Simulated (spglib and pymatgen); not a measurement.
Space group Cmmm (No. 65); a = 3.228 Å, b = 4.614 Å, c = 4.521 Å, α = 90.00°, β = 90.00°, γ = 90.00°

```csv
atom,site,symmetry,x,y,z
Ta,2a,mmm,0.0000,0.0000,0.0000
W,2c,mmm,0.0000,0.5000,0.5000
```

All Ta atoms are moved by 0.15 Å along [010], the rest is kept.

Which space group has the crystal after this change?

Orthorhombic, point group mm2 (order 4, from 8), Pearson symbol oS4. Sites in one of the equivalent settings:

Space group Amm2 (No. 38); a = 4.521 Å, b = 3.228 Å, c = 4.614 Å, α = 90.00°, β = 90.00°, γ = 90.00°

```
atom  site  symmetry       x       y       z
----  ----  --------  ------  ------  ------
Ta      2a       mm2  0.0000  0.0000  0.9675
W       2b       mm2  0.5000  0.0000  0.5000
```

Structure: Materials Project mp-1217811, relaxed with DFT. (spglib and pymatgen; tolerance 0.01 Å.)
